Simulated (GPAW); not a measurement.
# Settings that the conductance of butane-1,4-dithiol between two Au chains needs, part 3 of 5

Aim: the cheapest settings that leave the conductance of butane-1,4-dithiol between two Au chains unchanged.

GPAW 26.7.0; GPAW LCAO, PAW setups; Landauer transmission from Green's functions with principal layers (ASE), zero bias.

So far, conductance (G₀): step 2 (the reference run) 0.339; step 5 (broadening 0.01 eV) 0.197; step 6 (broadening 0.05 eV) 0.0298; step 8 (k-points along the lead 43, n lead 1, period 2.6 Å) 0.311; step 9 (k-points along the lead 22, n lead 2, period 5.2 Å) 0.338. Also open channels of the lead at the Fermi level (one spin): 1 in steps 2, 3, 4, 8 and 9.

### Step 10. Varying the periods in a principal layer

run.py

```python
import json
import numpy as np
from ase import Atoms
from ase.transport.calculators import TransportCalculator
from gpaw import GPAW, FermiDirac
from gpaw.lcao.tools import get_lcao_hamiltonian
from scipy.linalg import eigh

# The junction with lead layers at both ends, along the third cell vector
device = Atoms(
    ['Au', 'Au', 'Au', 'Au', 'Au', 'S', 'H', 'C', 'H', 'H', 'C', 'H', 'H', 'C', 'H', 'H', 'C', 'H', 'S', 'Au', 'Au', 'Au', 'Au', 'Au'],
    positions=[
        [5.31745, 4.62935, 1.30000],
        [5.31745, 4.62935, 3.90000],
        [5.31745, 4.62935, 6.50000],
        [5.31745, 4.62935, 9.10000],
        [5.31745, 4.62935, 11.70000],
        [4.30101, 3.90718, 13.69194],
        [3.98386, 5.70307, 15.25077],
        [4.13891, 4.62417, 15.35172],
        [6.27102, 4.75775, 15.69905],
        [3.25001, 4.19628, 15.82608],
        [5.38369, 4.33342, 16.18574],
        [5.53962, 3.25001, 16.26481],
        [5.09530, 6.00869, 17.51381],
        [5.25123, 4.92528, 17.59288],
        [7.38491, 5.06241, 17.95255],
        [4.36390, 4.50096, 18.07957],
        [6.49601, 4.63453, 18.42690],
        [6.65105, 3.55563, 18.52785],
        [6.33390, 5.35152, 20.08669],
        [5.31745, 4.62935, 22.07862],
        [5.31745, 4.62935, 24.67862],
        [5.31745, 4.62935, 27.27862],
        [5.31745, 4.62935, 29.87862],
        [5.31745, 4.62935, 32.47862]],
    cell=[[10.63491, 0.0, 0.0], [0.0, 9.25869, 0.0], [0.0, 0.0, 33.77862]],
    pbc=True)

# One principal layer of the lead: the first 4 atoms of the device
lead = Atoms(
    ['Au', 'Au', 'Au', 'Au'],
    positions=[
        [5.31745, 4.62935, 1.30000],
        [5.31745, 4.62935, 3.90000],
        [5.31745, 4.62935, 6.50000],
        [5.31745, 4.62935, 9.10000]],
    cell=[[10.63491, 0.0, 0.0], [0.0, 9.25869, 0.0], [0.0, 0.0, 10.4]],
    pbc=True)

settings = dict(mode='lcao', basis='szp(dzp)', xc='LDA', h=0.2,
                occupations=FermiDirac(0.1), maxiter=250,
                mixer=dict(beta=0.1, nmaxold=8, weight=100.0),
                convergence=dict(density=0.0001))
energies = np.arange(-2, 2 + 1e-9, 0.05)
eta = 0.0001
n1, n2 = 1, 1
# k and -k transmit alike, so half of the mesh across the current serves
mesh = [(i, j) for i in range(n1) for j in range(n2) if (i, j) <= (-i % n1, -j % n2)]
weights = np.array([1 if (i, j) == (-i % n1, -j % n2) else 2 for i, j in mesh]) / (n1 * n2)

# [... helper functions left out ...]
fermi_lead = ground_state(lead, (1, 1, 11), 'lead.txt')
fermi_device = ground_state(device, (1, 1, 3), 'device.txt')
# [... loop over the mesh left out, but for ...]
        # Shift the lead onto the potential of the device's first layer
        shift = ((H[:, 0, 0] - H0[:, 0, 0]) / S0[0, 0]).real.mean()
# [...]
kT = 8.617333e-5 * 500
bias = [0.1, 0.2, 0.5, 1.0, 1.5, 2.0]
# [... integrals and printing left out ...]
```

On the command line:

```sh
OMP_NUM_THREADS=1 OPENBLAS_NUM_THREADS=2 python run.py
```

Log:

```text
basis functions: device 176, principal layer 36
Fermi level: lead -5.0426 eV, device -4.7364 eV; lead shifted by -0.0319 eV
largest coupling past the next layer 1.11e-15 eV, largest misfit of the first layer 0.151 eV
  E-E_F (eV)   T (one spin)  channels
    -2.000    3.3526e-02    3.0000
    -1.950    2.8770e-02    3.0000
    -1.900    2.5397e-02    3.0000
[...]
1.950    1.5335e-04    1.0000
     2.000    1.5439e-04    1.0000
conductance at 500 K: 0.33792 G0 a cell; thermopower 126 uV/K
current from the zero-bias T(E) at 0.1 V: 2.6684 uA
current from the zero-bias T(E) at 0.2 V: 5.5646 uA
current from the zero-bias T(E) at 0.5 V: 14.363 uA
current from the zero-bias T(E) at 1.0 V: 19.915 uA
current from the zero-bias T(E) at 1.5 V: 21.039 uA
current from the zero-bias T(E) at 2.0 V: 22.491 uA
```

It took 55 s on 2 threads of Intel Xeon Platinum 8559C (Emerald Rapids), shared host; peak memory 1.3 GiB.

One spin. Table of transmission, zone mean by energy, zero at the Fermi level:

energy (eV), log10 transmission, zone mean and a bar from the least value:
```
    -2.00       -1.5 ###################
    -1.85       -1.5 ##################
    -1.80       -0.5 ###########################
    -1.70       -2.4 ###########
    -1.60       -2.7 #########
    -1.45       -2.9 #######
    -1.30       -2.9 #######
    -1.20       -0.8 ########################
    -1.15       -0.9 #######################
    -1.05       -1.0 #######################
    -0.90       -1.1 ######################
    -0.75       -1.4 ####################
    -0.60       -1.3 ####################
    -0.50       -1.1 #####################
    -0.35       -0.6 #########################
    -0.20        0.0 ##############################
    -0.15        0.0 ##############################
    -0.05       -0.2 #############################
     0.00       -0.6 ##########################
     0.05       -1.4 ###################
     0.20       -2.4 ###########
     0.35       -2.9 #######
     0.50       -3.2 #####
     0.60       -3.3 ####
     0.75       -3.5 ###
     0.90       -3.6 ##
     1.05       -3.7 #
     1.15       -3.7 #
     1.30       -3.8 
     1.45       -3.8 
     1.60       -3.8 
     1.70       -3.8 
     1.85       -3.8 
     2.00       -3.8
```

The conductance, 0.338 G₀, lies 0.3 % below that of the base run. Couplings past the next layer reach 1.1e-15 eV, small enough to drop; the matrix elements of the cell's first layer differ from the bulk lead's by up to 0.15 eV. That layer keeps its own values in the calculation, and only beyond it is the lead taken as perfect.

### Step 11. Convergence in the periods in a principal layer

The runs and the base run on one axis.

This step: convergence of the conductance (GPAW 26.7.0).

Conductance against periods in a principal layer:

```
periods in a principal layer  conductance (G₀)
                        1.00             0.311
                        2.00             0.338
                        3.00             0.339
                        4.00             0.338
```

### Step 12. K-points along the lead: lead_nz = 2

The lead's own mesh along the current sets its density and potential; where the lead is aligned to the junction's end layer, a rigid shift drops out.

This step: GPAW LCAO, PAW setups; Landauer transmission from Green's functions with principal layers (ASE), zero bias (GPAW 26.7.0).

run.py, as its differences from that of step 10:

```diff
@@ -39,5 +39,5 @@
 
-# One principal layer of the lead: the first 4 atoms of the device
+# One principal layer of the lead: the first 3 atoms of the device
 lead = Atoms(
-    ['Au', 'Au', 'Au', 'Au'],
+    ['Au', 'Au', 'Au'],
     positions=[
@@ -45,5 +45,4 @@
         [5.31745, 4.62935, 3.90000],
-        [5.31745, 4.62935, 6.50000],
-        [5.31745, 4.62935, 9.10000]],
-    cell=[[10.63491, 0.0, 0.0], [0.0, 9.25869, 0.0], [0.0, 0.0, 10.4]],
+        [5.31745, 4.62935, 6.50000]],
+    cell=[[10.63491, 0.0, 0.0], [0.0, 9.25869, 0.0], [0.0, 0.0, 7.8]],
     pbc=True)
@@ -62,3 +61,3 @@
 # [... helper functions left out ...]
-fermi_lead = ground_state(lead, (1, 1, 11), 'lead.txt')
+fermi_lead = ground_state(lead, (1, 1, 2), 'lead.txt')
 fermi_device = ground_state(device, (1, 1, 3), 'device.txt')
```

Log:

```text
basis functions: device 176, principal layer 27
Fermi level: lead -4.2971 eV, device -4.7364 eV; lead shifted by 0.4827 eV
largest coupling past the next layer 2.29e-07 eV, largest misfit of the first layer 0.323 eV
  E-E_F (eV)   T (one spin)  channels
    -2.000    4.9157e-02    3.0000
    -1.950    4.0922e-02    3.0000
    -1.900    3.2639e-02    3.0000
    -1.850    3.3648e-02    3.0000
    -1.800    3.2472e-01    3.0000
    -1.750    1.9351e-02    3.0000
    -1.700    3.4765e-03    3.0000
    -1.650    1.9812e-03    3.0000
    -1.600    1.4499e-03    3.0000
    -1.550    1.1731e-03    3.0000
    -1.500    1.0117e-03    3.0000
    -1.450    9.1981e-04    3.0000
    -1.400    8.8691e-04    3.0000
    -1.350    9.4763e-04    3.0000
    -1.300    1.2807e-03    3.0000
    -1.250    1.9031e-02    3.0000
[...]
1.650    1.5584e-04    1.0000
     1.700    1.5438e-04    1.0000
     1.750    1.5327e-04    1.0000
     1.800    1.5251e-04    1.0000
     1.850    1.5207e-04    1.0000
     1.900    1.5194e-04    1.0000
     1.950    1.5213e-04    1.0000
     2.000    1.5263e-04    1.0000
conductance at 500 K: 0.37099 G0 a cell; thermopower 114.6 uV/K
current from the zero-bias T(E) at 0.1 V: 2.8957 uA
current from the zero-bias T(E) at 0.2 V: 5.8462 uA
current from the zero-bias T(E) at 0.5 V: 13.223 uA
current from the zero-bias T(E) at 1.0 V: 18.104 uA
current from the zero-bias T(E) at 1.5 V: 19.35 uA
current from the zero-bias T(E) at 2.0 V: 20.707 uA
```

Elapsed: 53 s, on 2 threads; peak memory 1.3 GiB.

Numbers from this step:

```
conductance                                             : 0.3710 G₀
largest coupling past the next principal layer          : 2.29e-7 eV
largest misfit of the first principal layer             : 0.3228 eV
shift that aligns the lead                              : 0.4827 eV
basis functions of a principal layer                    : 27
transmission at the Fermi level (one spin)              : 0.2638
open channels of the lead at the Fermi level (one spin) : 3
```

One spin. Transmission, zone mean against energy, zero at the Fermi level:

```
energy (eV)  transmission, zone mean
     -2.000                   0.0492
     -1.800                    0.325
     -1.600                  0.00145
     -1.400                   8.9e-4
     -1.200                   0.0480
     -1.100                    0.143
     -1.000                    0.116
     -0.800                   0.0356
     -0.600                   0.0471
     -0.400                    0.222
     -0.200                    0.615
     -0.150                    0.970
     -0.050                    0.979
      0.000                    0.264
      0.200                  0.00413
      0.400                  0.00101
      0.600                   4.9e-4
      0.800                   3.1e-4
      1.000                   2.3e-4
      1.200                   1.9e-4
      1.400                   1.7e-4
      1.600                   1.6e-4
      1.800                   1.5e-4
      2.000                   1.5e-4
```

Crossings of the lead's bands, unfolded to its shortest repeat. Open channels, zone mean against energy, zero at the Fermi level:

```
energy (eV)  open channels, zone mean
     -2.000                         3
     -1.800                         3
     -1.600                         3
     -1.400                         3
     -1.200                         3
     -1.000                         4
     -0.800                         6
     -0.600                         6
     -0.400                         4
     -0.200                         4
      0.000                         3
      0.200                         3
      0.400                         1
      0.600                         1
      0.800                         1
      1.000                         1
      1.200                         1
      1.400                         1
      1.600                         1
      1.800                         1
      2.000                         1
```

Not self-consistent under bias; the bias window is split evenly. Table of current through one cell, from the zero-bias transmission by bias:

```
bias (V)  current through one cell, from the zero-bias transmission (μA)
   0.100                                                            2.90
   0.200                                                            5.85
   0.500                                                            13.2
   1.000                                                            18.1
   1.500                                                            19.3
   2.000                                                            20.7
```

The conductance, 0.371 G₀, lies 9.5 % above that of the base run. The first layer now differs from the lead by 0.32 eV after a shift of 0.48 eV, a far poorer match of lead and junction than at the start, whatever the conductance shows.

### Step 13. Varying the k-points along the lead: lead_nz = 4

run.py, as its differences from that of step 12:

```diff
@@ -61,3 +61,3 @@
 # [... helper functions left out ...]
-fermi_lead = ground_state(lead, (1, 1, 2), 'lead.txt')
+fermi_lead = ground_state(lead, (1, 1, 4), 'lead.txt')
 fermi_device = ground_state(device, (1, 1, 3), 'device.txt')
```

Log:

```text
basis functions: device 176, principal layer 27
Fermi level: lead -4.9666 eV, device -4.7364 eV; lead shifted by 0.0211 eV
largest coupling past the next layer 2.29e-07 eV, largest misfit of the first layer 0.064 eV
  E-E_F (eV)   T (one spin)  [channel counts left out]
    -2.000    3.5099e-02
    -1.950    2.9863e-02
    -1.900    2.6191e-02
    -1.850    2.9344e-02
    -1.800    3.3740e-01
    -1.750    2.0916e-02
    -1.700    4.0300e-03
    -1.650    2.5440e-03
    -1.600    1.9789e-03
    -1.550    1.6299e-03
    -1.500    1.3736e-03
    -1.450    1.1733e-03
    -1.400    1.0235e-03
    -1.350    9.6212e-04
    -1.300    1.2015e-03
    -1.250    2.5395e-01
[...]
1.650    1.5401e-04
     1.700    1.5291e-04
     1.750    1.5221e-04
     1.800    1.5187e-04
     1.850    1.5189e-04
     1.900    1.5224e-04
     1.950    1.5293e-04
     2.000    1.5393e-04
conductance at 500 K: 0.38299 G0 a cell; thermopower 123.9 uV/K
current from the zero-bias T(E) at 0.1 V: 3.0163 uA
current from the zero-bias T(E) at 0.2 V: 6.2303 uA
current from the zero-bias T(E) at 0.5 V: 15.18 uA
current from the zero-bias T(E) at 1.0 V: 20.542 uA
current from the zero-bias T(E) at 1.5 V: 21.689 uA
current from the zero-bias T(E) at 2.0 V: 23.13 uA
```

Elapsed: 55 s, on 2 threads; peak memory 1.3 GiB.

Numbers from this step:

```
conductance                                 : 0.3830 G₀
largest misfit of the first principal layer : 0.06444 eV
shift that aligns the lead                  : 0.02108 eV
transmission at the Fermi level (one spin)  : 0.2918
```

One spin. Transmission, zone mean against energy, zero at the Fermi level:

```
energy (eV)  transmission, zone mean
      -2.00                   0.0351
      -1.90                   0.0262
      -1.80                    0.337
      -1.70                  0.00403
      -1.55                  0.00163
      -1.45                  0.00117
      -1.35                   9.6e-4
      -1.25                    0.254
      -1.15                    0.117
      -1.05                    0.111
      -0.90                   0.0786
      -0.80                   0.0527
      -0.70                   0.0369
      -0.60                   0.0489
      -0.50                   0.0800
      -0.40                    0.163
      -0.25                    0.563
      -0.15                    0.974
      -0.10                    0.980
      -0.05                    0.808
       0.00                    0.292
       0.05                   0.0417
       0.15                  0.00665
       0.25                  0.00249
       0.40                  0.00101
       0.50                   6.7e-4
       0.60                   4.9e-4
       0.70                   3.8e-4
       0.80                   3.1e-4
       0.90                   2.6e-4
       1.05                   2.2e-4
       1.15                   2.0e-4
       1.25                   1.8e-4
       1.35                   1.7e-4
       1.45                   1.6e-4
       1.55                   1.6e-4
       1.70                   1.5e-4
       1.80                   1.5e-4
       1.90                   1.5e-4
       2.00                   1.5e-4
```

Not self-consistent under bias; the bias window is split evenly. Current through one cell, from the zero-bias transmission against bias:

```
bias (V)  current through one cell, from the zero-bias transmission (μA)
   0.100                                                            3.02
   0.200                                                            6.23
   0.500                                                            15.2
   1.000                                                            20.5
   1.500                                                            21.7
   2.000                                                            23.1
```

The conductance, 0.383 G₀, lies 13 % above that of the base run.

### Step 14. K-points along the lead: lead_nz = 8

run.py, as its differences from that of step 13:

```diff
@@ -61,3 +61,3 @@
 # [... helper functions left out ...]
-fermi_lead = ground_state(lead, (1, 1, 4), 'lead.txt')
+fermi_lead = ground_state(lead, (1, 1, 8), 'lead.txt')
 fermi_device = ground_state(device, (1, 1, 3), 'device.txt')
```

Log:

```text
basis functions: device 176, principal layer 27
Fermi level: lead -5.0627 eV, device -4.7364 eV; lead shifted by -0.0455 eV
largest coupling past the next layer 2.29e-07 eV, largest misfit of the first layer 0.092 eV
  E-E_F (eV)   T (one spin)  [channel counts left out]
    -2.000    3.3141e-02
    -1.950    2.8501e-02
    -1.900    2.5195e-02
[...]
1.950    1.5342e-04
     2.000    1.5447e-04
conductance at 500 K: 0.33335 G0 a cell; thermopower 124.9 uV/K
current from the zero-bias T(E) at 0.1 V: 2.6287 uA
current from the zero-bias T(E) at 0.2 V: 5.4673 uA
current from the zero-bias T(E) at 0.5 V: 14.192 uA
current from the zero-bias T(E) at 1.0 V: 19.789 uA
current from the zero-bias T(E) at 1.5 V: 20.908 uA
current from the zero-bias T(E) at 2.0 V: 22.361 uA
```

It took 54 s on 2 threads; peak memory 1.3 GiB.

The conductance, 0.333 G₀, lies 1.6 % below that of the base run.

### Step 15. K-points along the lead: lead_nz = 30

run.py, as its differences from that of step 14:

```diff
@@ -61,3 +61,3 @@
 # [... helper functions left out ...]
-fermi_lead = ground_state(lead, (1, 1, 8), 'lead.txt')
+fermi_lead = ground_state(lead, (1, 1, 30), 'lead.txt')
 fermi_device = ground_state(device, (1, 1, 3), 'device.txt')
```

Log:

```text
basis functions: device 176, principal layer 27
Fermi level: lead -5.0408 eV, device -4.7364 eV; lead shifted by -0.0308 eV
largest coupling past the next layer 2.29e-07 eV, largest misfit of the first layer 0.082 eV
  E-E_F (eV)   T (one spin)  channels
    -2.000    3.3566e-02    3.0000
    -1.950    2.8797e-02    3.0000
    -1.900    2.5417e-02    3.0000
[...]
1.950    1.5335e-04    1.0000
     2.000    1.5439e-04    1.0000
conductance at 500 K: 0.3392 G0 a cell; thermopower 126.2 uV/K
current from the zero-bias T(E) at 0.1 V: 2.6793 uA
current from the zero-bias T(E) at 0.2 V: 5.5901 uA
current from the zero-bias T(E) at 0.5 V: 14.41 uA
current from the zero-bias T(E) at 1.0 V: 19.959 uA
current from the zero-bias T(E) at 1.5 V: 21.084 uA
current from the zero-bias T(E) at 2.0 V: 22.536 uA
```

It took 52 s on 2 threads; peak memory 1.3 GiB.

The conductance equals that of the base run to 0.2 %.

### Step 16. Convergence in the k-points along the lead

The runs and the base run on one axis.

This step: convergence of the conductance (GPAW 26.7.0).

The conductance by k-points along the lead:

```
k-points along the lead  conductance (G₀)
                    2.0             0.371
                    4.0             0.383
                    8.0             0.333
                   15.0             0.339
                   30.0             0.339
```

[end of part 3 of 5]

[Logs are printed without paths, hosts, clocks, repeated set-up lines and the standing remarks that a program may print on its own settings, such as how far it seeks lower states.]

[Hosts, paths, dates, database ids (printed as entryN), source tags and the programs' standing remarks are cut or masked in the printed files.]
